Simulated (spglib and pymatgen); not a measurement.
This cell was written in a non-standard basis with a shifted origin.

```
CELL_PARAMETERS angstrom
      1.55617    -7.88061     7.68677
      0.85446    -3.80807    -1.71357
      5.54762    -0.68287    -6.31850
ATOMIC_POSITIONS crystal
  Br 0.64337 0.41277 0.04903
  Cl 0.17872 0.32976 0.59669
  Cl 0.63106 0.97274 0.50137
  Cl 0.17588 0.88026 0.04903
  K  0.91313 0.12979 0.56225
  K  0.39991 0.66945 0.53581
  Pd 0.40462 0.65152 0.04903
```

Problem. Determine the space group and list the independent atoms.

Solution. Orthorhombic, point group mm2, Pearson symbol oS14; the primitive cell holds 7 atoms. Sites, in one of the equivalent choices of origin:

Space group Amm2 (No. 38); a = 4.2624 Å, b = 10.3222 Å, c = 10.2686 Å, α = β = γ = 90.00°

```tsv
atom	site	symmetry	x	y	z
K	4e	m..	0.5000	0.2566	0.2498
Pd	2a	mm2	0.0000	0.0000	0.9979
Br	2a	mm2	0.0000	0.0000	0.2367
Cl	2a	mm2	0.0000	0.0000	0.7692
Cl	4d	m..	0.0000	0.2738	0.4982
```

Structure: Materials Project mp-1223847, relaxed with DFT. (spglib and pymatgen; tolerance 0.01 Å.)
